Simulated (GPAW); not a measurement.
# Fe3CoGe4 (B20 Fe3Co1Ge4): parallel, opposed and spinless runs

Wanted: the moments of Fe3CoGe4 (B20 Fe3Co1Ge4) and the energy of each order that was tried.

Main program and level: GPAW 26.7.0; PBE; plane waves with GPAW's PAW setups, scalar-relativistic.

### 1. Set-up

The structure is trigonal, space group R3 (No. 146). The conventional cell has a = 6.625 Å, b = 6.625 Å, c = 8.113 Å, α = 90.00°, β = 90.00°, γ = 120.00°. Co has 7 Ge at 2.39 to 2.64 Å nearest. Fe has 7 Ge at 2.39 to 2.64 Å nearest. Nearest to Ge lie 1 Co at 2.39 Å and 6 Fe at 2.43 to 2.64 Å. Nearest to Ge lie 5 Fe at 2.39 to 2.64 Å and 2 Co at 2.43 to 2.64 Å. B20 cell with ordered substitution, parameters interpolated between typed end members, not relaxed. Farther neighbours are not listed.

As a file:

```cif
data_structure
_symmetry_space_group_name_H-M 'R3:H'
_symmetry_Int_Tables_number 146
_cell_length_a 6.6245
_cell_length_b 6.6245
_cell_length_c 8.1134
_cell_angle_alpha 90.000
_cell_angle_beta 90.000
_cell_angle_gamma 120.000
_cell_volume 308.35
loop_
_atom_site_label
_atom_site_type_symbol
_atom_site_symmetry_multiplicity
_atom_site_Wyckoff_symbol
_atom_site_fract_x
_atom_site_fract_y
_atom_site_fract_z
_atom_site_occupancy
Co1 Co 3 a 0.00000 0.00000 0.13525 1
Fe1 Fe 9 b 0.74317 0.98633 0.62158 1
Ge1 Ge 3 a 0.00000 0.00000 0.84125 1
Ge2 Ge 9 b 0.27250 0.04500 0.38625 1
```

The cell is a made-up one and need not be a known phase.

### 2. Start 1: ferro ++++

The parallel start comes first: it fits the smallest cell, keeps the most symmetry and shows whether parallel moments form.

File order1.py:

```python
import json
import numpy as np
from ase import Atoms
from ase.parallel import paropen, parprint
from gpaw import GPAW

atoms = Atoms(['Co', 'Fe', 'Fe', 'Fe', 'Ge', 'Ge', 'Ge', 'Ge'],
    cell=[[4.68425, 0.0, 0.0],
         [0.0, 4.68425, 0.0],
         [0.0, 0.0, 4.68425]],
    scaled_positions=[[0.13525, 0.13525, 0.13525],
         [0.36475, 0.86475, 0.63525],
         [0.86475, 0.63525, 0.36475],
         [0.63525, 0.36475, 0.86475],
         [0.84125, 0.84125, 0.84125],
         [0.65875, 0.15875, 0.34125],
         [0.15875, 0.34125, 0.65875],
         [0.34125, 0.65875, 0.15875]],
    pbc=True,
    magmoms=[1.0, 1.5, 1.5, 1.5, 0.0, 0.0, 0.0, 0.0])
atoms.calc = GPAW(mode={'name': 'pw', 'ecut': 450},
    xc='PBE',
    kpts={'size': (10, 10, 10), 'gamma': True},
    occupations={'name': 'fermi-dirac', 'width': 0.05},
    convergence={'density': 1e-05, 'energy': 1e-05},
    maxiter=200,
    mixer={'name': 'pulay', 'beta': 0.05, 'nmaxold': 8, 'weight': 50},
    symmetry={'tolerance': 1e-4},
    txt='order1.txt')
e = atoms.get_potential_energy(force_consistent=True)
res = {'free_energy': e, 'energy_sigma0': atoms.get_potential_energy(), 'fermi_energy': atoms.calc.get_fermi_level()}
res['moments'] = atoms.get_magnetic_moments().tolist()
res['total'] = atoms.get_magnetic_moment()
parprint('site moments (muB):', np.round(res['moments'], 3))
parprint(f"total moment: {res['total']:.3f} muB")
parprint(f'free energy: {e:.6f} eV')
atoms.calc.write('order1.gpw')
with paropen('results.json', 'w') as f:
    json.dump(res, f)
```

On the command line:

```
$ OMP_NUM_THREADS=1 mpirun -n 4 gpaw python order1.py > order1.log
```

Numbers of over 12 decimals in the logs are rounded to 6 here.

What it wrote:

```text
site moments (muB): [ 0.22   1.141  1.141  1.141 -0.038 -0.035 -0.035 -0.035]
total moment: 3.270 muB
free energy: -54.089711 eV

--- order1.txt ---
Input parameters:
  mode=PW(ecut=450),
  convergence={'density': 1e-05, 'energy': 1e-05},
  kpts=MonkhorstPack(size=(10, 10, 10), gamma=True),
  maxiter=200,
  mixer=Pulay(name='pulay', nmaxold=8, beta=0.05, weight=50, sigma=0.015, g_ss=None),
  occupations=Occupations(name='fermi-dirac', width=0.05),
  symmetry=Symmetry(tolerance=0.0001),
  xc=XC(name='PBE')

Diagonalizing LCAO Hamiltonian
Converting LCAO to pw mode
    .-----------.
   /|         Ge|
  / |           |
 *  |   FeFe    |
 |  Ge          |
 |  |        Fe |
 |  .--GeGe-----.
 | /           /
 |/Co         /
 *-----------*

Atoms  # Å, Bohr magnetons
|   | symbol |        x |        y |        z |    initial magnetic moments |
|---|--------|----------|----------|----------|-----------------------------|
| 0 |     Co | 0.633545 | 0.633545 | 0.633545 | ( 0.0000,  0.0000,  1.0000) |
| 1 |     Fe | 1.708580 | 4.050705 | 2.975670 | ( 0.0000,  0.0000,  1.5000) |
| 2 |     Fe | 4.050705 | 2.975670 | 1.708580 | ( 0.0000,  0.0000,  1.5000) |
| 3 |     Fe | 2.975670 | 1.708580 | 4.050705 | ( 0.0000,  0.0000,  1.5000) |
| 4 |     Ge | 3.940625 | 3.940625 | 3.940625 | ( 0.0000,  0.0000,  0.0000) |
| 5 |     Ge | 3.085750 | 0.743625 | 1.598500 | ( 0.0000,  0.0000,  0.0000) |
| 6 |     Ge | 0.743625 | 1.598500 | 3.085750 | ( 0.0000,  0.0000,  0.0000) |
| 7 |     Ge | 1.598500 | 3.085750 | 0.743625 | ( 0.0000,  0.0000,  0.0000) |

Unit cell  # Å
| periodic |        x |        y |        z |  lengths |    angles |
|----------|----------|----------|----------|----------|-----------|
|      yes | 4.684250 | 0.000000 | 0.000000 | 4.684250 | 90.000000 |
|      yes | 0.000000 | 4.684250 | 0.000000 | 4.684250 | 90.000000 |
|      yes | 0.000000 | 0.000000 | 4.684250 | 4.684250 | 90.000000 |

Number of symmetries: 3

BZ-sampling:
  Number of BZ points: 1000
  Number of IBZ points: 172

  Monkhorst-Pack size: [10, 10, 10]
  Monkhorst-Pack shift: [0.05, 0.05, 0.05]

K-points  # in reciprocal-cell coordinates
|     |                                coordinates |     weight |
|-----|--------------------------------------------|------------|
|   0 | (  0.00000000,   0.00000000,   0.00000000) | 0.00100000 |
|   1 | (  0.10000000,   0.00000000,  -0.10000000) | 0.00600000 |
|   2 | (  0.10000000,   0.00000000,   0.00000000) | 0.00600000 |
|   3 | (  0.10000000,   0.10000000,  -0.10000000) | 0.00600000 |
|   4 | (  0.10000000,   0.10000000,   0.00000000) | 0.00600000 |
|   5 | (  0.10000000,   0.10000000,   0.10000000) | 0.00200000 |
|   6 | (  0.20000000,  -0.10000000,  -0.20000000) | 0.00600000 |
|   7 | (  0.20000000,  -0.10000000,  -0.10000000) | 0.00600000 |
|   8 | (  0.20000000,  -0.10000000,   0.00000000) | 0.00600000 |
|   9 | (  0.20000000,  -0.10000000,   0.10000000) | 0.00600000 |
| ... |                                            |            |
| 171 | (  0.50000000,   0.50000000,   0.50000000) | 0.00100000 |

Plane wave coefficients: 2272
Cutoff: 450.000000 eV

Spin-components: 2 (collinear spins)
Bands:           37
Projectors:      44
Spin-degeneracy: 1
Datatype:        complex128

Parallelization:
  kpt:    4
  domain: 1
  band:   1

Density:
  Valence electrons: 49.0
  Components: 2
  Grid points: [24 24 24]
  Charge: 0.0  # |e|

Potential:
  Grid points: [24 24 24]

species:
  Co:
    name:    Cobalt
    Z:       27.0
    valence: 9
    core:    18
    charge:  0.0  # [|e|]
    compensation charges:
      type: gauss
      rc: 0.32  # [Å]
      lmax: 2
    cutoffs:
      filter: 1.87  # [Å]
      core: 2.55  # [Å]
    projectors
    | kind |    occ | energy [eV] | rcut [Å] |
    |------|--------|-------------|----------|
    |   4s |  2.000 |      -5.469 |    1.005 |
    |   4p |  0.000 |      -1.277 |    1.058 |
    |   3d |  7.000 |      -8.205 |    1.005 |
    |    s |        |      21.742 |    1.005 |
    |    p |        |      25.934 |    1.058 |
    |    d |        |      19.007 |    1.005 |

    Using partial waves for Co as LCAO basis

  Fe:
    name:    Iron
    Z:       26.0
    valence: 8
    core:    18
    charge:  0.0  # [|e|]
    compensation charges:
      type: gauss
      rc: 0.33  # [Å]
      lmax: 2
    cutoffs:
      filter: 2.06  # [Å]
      core: 2.67  # [Å]
    projectors
    | kind |    occ | energy [eV] | rcut [Å] |
    |------|--------|-------------|----------|
    |   4s |  2.000 |      -5.291 |    1.164 |
    |   4p |  0.000 |      -1.326 |    1.058 |
    |   3d |  6.000 |      -7.505 |    1.058 |
    |    s |        |      21.920 |    1.164 |
    |    p |        |      25.885 |    1.058 |
    |    d |        |      19.706 |    1.058 |

    Using partial waves for Fe as LCAO basis

  Ge:
    name:    Germanium
    Z:       32.0
    valence: 4
    core:    28
    charge:  0.0  # [|e|]
    compensation charges:
      type: gauss
      rc: 0.32  # [Å]
      lmax: 2
    cutoffs:
      filter: 1.77  # [Å]
      core: 3.42  # [Å]
    projectors
    | kind |    occ | energy [eV] | rcut [Å] |
    |------|--------|-------------|----------|
    |   4s |  2.000 |     -11.726 |    1.005 |
    |   4p |  2.000 |      -3.896 |    1.005 |
    |    s |        |      15.485 |    1.005 |
    |    p |        |      23.315 |    1.005 |
    |    d |        |       0.000 |    1.005 |

    Using partial waves for Ge as LCAO basis

Reference energy: -370151.625116  # eV

eigensolver:
  PPCG
  Converge bands: occupied
  niter=2

density mixing:
  Pulay-Mixer
  Linear mixing parameters: 0.05
  Old densities: 8
  Fourier metric: weight=50, sigma=0.015

occupation numbers:
  Fermi-Dirac:
    width: 0.0500  # eV

poisson solver:
  ecut: 3600.000000  # eV

xc functional:
  name: PBE with 2 nearest neighbor stencil

convergence criteria:
- Maximum integral of absolute [dens]ity change: 1e-05 electrons / valence electron
- Maximum [total energy] change in last 3 cyles: 1e-05 eV / valence electron
- Maximum integral of absolute [eigenst]ate change: 4e-08 eV^2 / valence electron
maximum number of iterations: 200

SCF iterations
|iter     |      energy | eigst |  dens |  magmom |
|---------|-------------|-------|-------|---------|
|iter:   1|       0s |  -55.736599 | +0.41 |       |  +5.5109|
|iter:   2|      12s |  -54.875844 | -1.21 | -0.83 |  +5.4095|
|iter:   3|      25s |  -54.220199 | -1.46 | -0.93 |  +5.1904|
|iter:   4|      38s |  -54.128559 | -2.29 | -1.08 |  +5.0358|
|iter:   5|      50s |  -54.012803 | -1.97 | -1.13 |  +4.2051|
|iter:   6|      63s |  -54.103323 | -1.82 | -1.47 |  +3.8767|
|iter:   7|      76s |  -54.061553 | -2.21 | -1.52 |  +3.5084|
|iter:   8|      89s |  -54.063784 | -3.08 | -1.98 |  +3.4470|
|iter:   9|     102s |  -54.062790 | -3.51 | -2.05 |  +3.3413|
|iter:  10|     114s |  -54.063951 | -4.29 | -2.33 |  +3.3069|
[... 17 iterations left out ...]
|iter:  28|     331s |  -54.067844c| -7.79c| -4.11 |  +3.2695|
|iter:  29|     337s |  -54.067844c| -7.76c| -4.19 |  +3.2700|
|iter:  30|     343s |  -54.067844c| -7.69c| -4.31 |  +3.2704|
|iter:  31|     349s |  -54.067844c| -8.01c| -4.39 |  +3.2704|
|iter:  32|     354s |  -54.067847c| -7.53c| -4.43 |  +3.2700|
|iter:  33|     360s |  -54.067849c| -7.83c| -4.64 |  +3.2701|
|iter:  34|     366s |  -54.067850c| -8.37c| -4.77 |  +3.2701|
|iter:  35|     372s |  -54.067850c| -8.45c| -4.80 |  +3.2701|
|iter:  36|     378s |  -54.067851c| -8.34c| -4.93 |  +3.2701|
|iter:  37|     383s |  -54.067852c| -8.53c| -5.15c|  +3.2701|

Converged in 37 steps
Energy contributions relative to reference atoms: (reference = -370151.625116)

Energy contributions:
  Kinetic:          85.124951
  Coulomb:         -69.125136
  Zero:              0.758076
  External:          0.000000
  Xc:              -70.803884
  Entropy:          -0.043717
  Spinorbit:         0.000000
  ----------------------------
  Free energy:     -54.089711
  Extrapolated:    -54.067852

dipole moment: (0.067359, 0.067359, 0.067359)  # |e|*Ang

Total magnetic moment: (0.000000, 0.000000, 3.270126)

Local magnetic moments
|        x |        y |         z |
|----------|----------|-----------|
| 0.000000 | 0.000000 |  0.219697 |  # Co   0
| 0.000000 | 0.000000 |  1.140505 |  # Fe   1
| 0.000000 | 0.000000 |  1.140505 |  # Fe   2
| 0.000000 | 0.000000 |  1.140505 |  # Fe   3
| 0.000000 | 0.000000 | -0.038487 |  # Ge   4
| 0.000000 | 0.000000 | -0.035076 |  # Ge   5
| 0.000000 | 0.000000 | -0.035076 |  # Ge   6
| 0.000000 | 0.000000 | -0.035076 |  # Ge   7

Fermi level: 10.817
Eigenvalues  # (at kpt = [0.000, 0.000, 0.000])
| band index |      eig [eV] | occ [0-1] |      eig [eV] | occ [0-1] |
|------------|---------------|-----------|---------------|-----------|
|          0 |        -2.491 |     1.000 |        -2.548 |     1.000 |
|        ... |               |           |               |           |
|         17 |         8.865 |     1.000 |         9.323 |     1.000 |
|         18 |         8.865 |     1.000 |         9.432 |     1.000 |
|         19 |         9.948 |     1.000 |        10.489 |     0.999 |
|         20 |         9.948 |     1.000 |        10.489 |     0.999 |
|         21 |        10.000 |     1.000 |        10.771 |     0.716 |
|         22 |        10.109 |     1.000 |        11.042 |     0.011 |
|         23 |        10.109 |     1.000 |        11.042 |     0.011 |
|         24 |        10.511 |     0.998 |        11.500 |     0.000 |
|         25 |        10.518 |     0.997 |        11.500 |     0.000 |
|         26 |        10.518 |     0.997 |        11.842 |     0.000 |
|         27 |        12.499 |     0.000 |        12.764 |     0.000 |
|         28 |        12.581 |     0.000 |        13.037 |     0.000 |
|         29 |        12.581 |     0.000 |        13.037 |     0.000 |
|         30 |        13.500 |     0.000 |        14.061 |     0.000 |
|         31 |        13.500 |     0.000 |        14.061 |     0.000 |
|        ... |               |           |               |           |
|         36 |        17.072 |     0.000 |        17.343 |     0.000 |

No gap
No difference between direct/indirect transitions
```

The job ended after 6.8 min (4 MPI ranks of Arm Neoverse V1, shared host; peak memory 1.3 GiB).

Spin moment in the augmentation sphere by atom:

| atom | spin moment in the augmentation sphere (μB) |
| --- | --- |
| Co1 | 0.22 |
| Fe2 | 1.14 |
| Fe3 | 1.14 |
| Fe4 | 1.14 |
| Ge5 | -0.04 |
| Ge6 | -0.04 |
| Ge7 | -0.04 |
| Ge8 | -0.04 |

Numbers from this step:

* magnetization: 3.270 μB
* final state: ferromagnetic

After 37 cycles the largest moment stands at 1.14 μB.

### 3. Order 2, typed as antiferro +-+-

An opposed order shows whether the pairs that it reverses prefer unlike signs.

order2.py is the script of step 2 with these lines changed:

```diff
@@ -19,3 +19,3 @@
     pbc=True,
-    magmoms=[1.0, 1.5, 1.5, 1.5, 0.0, 0.0, 0.0, 0.0])
+    magmoms=[1.0, -1.5, 1.5, -1.5, 0.0, 0.0, 0.0, 0.0])
 atoms.calc = GPAW(mode={'name': 'pw', 'ecut': 450},
@@ -28,3 +28,3 @@
     symmetry={'tolerance': 1e-4},
-    txt='order1.txt')
+    txt='order2.txt')
 e = atoms.get_potential_energy(force_consistent=True)
@@ -36,3 +36,3 @@
 parprint(f'free energy: {e:.6f} eV')
-atoms.calc.write('order1.gpw')
+atoms.calc.write('order2.gpw')
 with paropen('results.json', 'w') as f:
```

On the command line:

```
$ OMP_NUM_THREADS=1 mpirun -n 4 gpaw python order2.py > order2.log
```

What it wrote:

```text
Input parameters:
  mode=PW(ecut=450),
  convergence={'density': 1e-05, 'energy': 1e-05},
  kpts=MonkhorstPack(size=(10, 10, 10), gamma=True),
  maxiter=200,
  mixer=Pulay(name='pulay', nmaxold=8, beta=0.05, weight=50, sigma=0.015, g_ss=None),
  occupations=Occupations(name='fermi-dirac', width=0.05),
  symmetry=Symmetry(tolerance=0.0001),
  xc=XC(name='PBE')

Diagonalizing LCAO Hamiltonian
Converting LCAO to pw mode
    .-----------.
   /|         Ge|
  / |           |
 *  |   FeFe    |
 |  Ge          |
 |  |        Fe |
 |  .--GeGe-----.
 | /           /
 |/Co         /
 *-----------*

Atoms  # Å, Bohr magnetons
|   | symbol |        x |        y |        z |    initial magnetic moments |
|---|--------|----------|----------|----------|-----------------------------|
| 0 |     Co | 0.633545 | 0.633545 | 0.633545 | ( 0.0000,  0.0000,  1.0000) |
| 1 |     Fe | 1.708580 | 4.050705 | 2.975670 | ( 0.0000,  0.0000, -1.5000) |
| 2 |     Fe | 4.050705 | 2.975670 | 1.708580 | ( 0.0000,  0.0000,  1.5000) |
| 3 |     Fe | 2.975670 | 1.708580 | 4.050705 | ( 0.0000,  0.0000, -1.5000) |
| 4 |     Ge | 3.940625 | 3.940625 | 3.940625 | ( 0.0000,  0.0000,  0.0000) |
| 5 |     Ge | 3.085750 | 0.743625 | 1.598500 | ( 0.0000,  0.0000,  0.0000) |
| 6 |     Ge | 0.743625 | 1.598500 | 3.085750 | ( 0.0000,  0.0000,  0.0000) |
| 7 |     Ge | 1.598500 | 3.085750 | 0.743625 | ( 0.0000,  0.0000,  0.0000) |

Number of symmetries: 1

BZ-sampling:
  Number of BZ points: 1000
  Number of IBZ points: 504

  Monkhorst-Pack size: [10, 10, 10]
  Monkhorst-Pack shift: [0.05, 0.05, 0.05]

Plane wave coefficients: 2272
Cutoff: 450.000000 eV

Spin-components: 2 (collinear spins)
Bands:           34
Projectors:      44
Spin-degeneracy: 1
Datatype:        complex128

Parallelization:
  kpt:    4
  domain: 1
  band:   1

Density:
  Valence electrons: 49.0
  Components: 2
  Grid points: [24 24 24]
  Charge: 0.0  # |e|

Potential:
  Grid points: [24 24 24]

[... setups left out ...]
Reference energy: -370151.625116  # eV

convergence criteria:
- Maximum integral of absolute [dens]ity change: 1e-05 electrons / valence electron
- Maximum [total energy] change in last 3 cyles: 1e-05 eV / valence electron
- Maximum integral of absolute [eigenst]ate change: 4e-08 eV^2 / valence electron
maximum number of iterations: 200

SCF iterations
|iter     |      energy | eigst |  dens |  magmom |
|---------|-------------|-------|-------|---------|
|iter:   1|       0s |  -55.552368 | +0.42 |       |  -0.5010|
|iter:   2|      35s |  -54.671205 | -1.08 | -0.85 |  -0.5219|
|iter:   3|      69s |  -54.015141 | -1.23 | -0.96 |  -0.5539|
|iter:   4|     103s |  -53.929422 | -2.15 | -1.12 |  -0.5821|
|iter:   5|     137s |  -53.849456 | -2.88 | -1.16 |  -0.6272|
|iter:   6|     171s |  -53.783348 | -2.02 | -1.23 |  -0.7972|
[...]
[... 68 iterations left out ...]
[...]
|iter:  85|    2865s |  -53.984908 | -4.39 | -2.02 |  -2.7001|
|iter:  86|    2899s |  -53.979986 | -4.61 | -2.01 |  -2.6447|
|iter:  87|    2933s |  -53.956092 | -3.24 | -2.03 |  -2.4129|
|iter:  88|    2967s |  -53.943470 | -3.60 | -2.13 |  -2.2664|
```

It took 51 min on 4 MPI ranks; peak memory 2.4 GiB.

The run was cut off at its time limit.

It was cut off while still iterating. More time helps where the residual falls; where it has stalled, the mixing must change.

### 4. Start 3: no spin polarisation

This run holds no moments, which gives a state to set the others against.

nospin.py is the script of step 3 with these lines changed:

```diff
@@ -18,4 +18,3 @@
          [0.34125, 0.65875, 0.15875]],
-    pbc=True,
-    magmoms=[1.0, -1.5, 1.5, -1.5, 0.0, 0.0, 0.0, 0.0])
+    pbc=True)
 atoms.calc = GPAW(mode={'name': 'pw', 'ecut': 450},
@@ -28,11 +27,7 @@
     symmetry={'tolerance': 1e-4},
-    txt='order2.txt')
+    txt='nospin.txt')
 e = atoms.get_potential_energy(force_consistent=True)
 res = {'free_energy': e, 'energy_sigma0': atoms.get_potential_energy(), 'fermi_energy': atoms.calc.get_fermi_level()}
-res['moments'] = atoms.get_magnetic_moments().tolist()
-res['total'] = atoms.get_magnetic_moment()
-parprint('site moments (muB):', np.round(res['moments'], 3))
-parprint(f"total moment: {res['total']:.3f} muB")
 parprint(f'free energy: {e:.6f} eV')
-atoms.calc.write('order2.gpw')
+atoms.calc.write('nospin.gpw')
 with paropen('results.json', 'w') as f:
```

On the command line:

```
$ OMP_NUM_THREADS=1 mpirun -n 4 gpaw python nospin.py > nospin.log
```

What it wrote:

```text
free energy: -53.830058 eV

--- nospin.txt ---
Input parameters:
  mode=PW(ecut=450),
  convergence={'density': 1e-05, 'energy': 1e-05},
  kpts=MonkhorstPack(size=(10, 10, 10), gamma=True),
  maxiter=200,
  mixer=Pulay(name='pulay', nmaxold=8, beta=0.05, weight=50, sigma=0.015, g_ss=None),
  occupations=Occupations(name='fermi-dirac', width=0.05),
  symmetry=Symmetry(tolerance=0.0001),
  xc=XC(name='PBE')

[...]
|        ... |               |           |
|         16 |         9.105 |     2.000 |
|         17 |         9.105 |     2.000 |
|         18 |         9.160 |     2.000 |
|         19 |        10.241 |     2.000 |
[...]
|         29 |        12.766 |     0.000 |
|         30 |        13.737 |     0.000 |
|         31 |        13.737 |     0.000 |
|        ... |               |           |
|         33 |        14.383 |     0.000 |

No gap
No difference between direct/indirect transitions


[key lines of the parts left out:]
Free energy:     -53.830058
Converged in 22 steps
dipole moment: (0.048223, 0.048223, 0.048223)  # |e|*Ang
Fermi level: 10.737
```

Wall time 1.9 min (4 MPI ranks); peak memory 1 GiB; 7.7 min of CPU time.

This step gave:

```yaml
final_state: non-magnetic (no spin polarisation)
```

It lies 64.9 meV a seeded atom over the first start.

### 5. Ranking

These are free energies at a smearing of 0.05 eV, so its entropy term is in the differences. They are divided by the number of seeded atoms, so that cells of unlike size compare.

Orders:

| start | final state | typed order kept | energy over the lowest (meV a seeded atom) | largest site moment (μB) | net moment (μB a primitive cell) | mesh matched | CPU time (s) |
| --- | --- | --- | --- | --- | --- | --- | --- |
| ferro ++++ | ferromagnetic | yes | 0 | 1.141 | 3.27 | yes | 1626 |
| no spin polarisation | non-magnetic | - | 64.91 | 0 | 0 | yes | 464.7 |

### 6. Outcome

```json
{
 "lower run": "with moments",
 "largest site moment": "1.14 μB",
 "next state": "non-magnetic, 64.9 meV a seeded atom higher",
 "energy gained by spin polarisation": "64.9 meV a seeded atom"
}
```

**Reading.** No opposed order could be compared. The parallel start holds moments up to 1.14 μB. 1 start gave no converged result and is missing from the ranking; a lower order may hide there. No antiferromagnetic order was obtained, so the session says nothing on how the moments order.

[Logs and program files are shortened in this print: banners, set-up blocks, solver, clock and traceback lines can be left out without a mark of their own.]

[Logs are printed without paths, hosts, clocks, repeated set-up lines and the standing remarks that a program may print on its own settings, such as how far it seeks lower states.]

[Hosts, paths, dates, database ids (printed as entryN), source tags and the programs' standing remarks are cut or masked in the printed files.]

[Where a cell is said to come from a database of computed structures, the database is the Materials Project.]
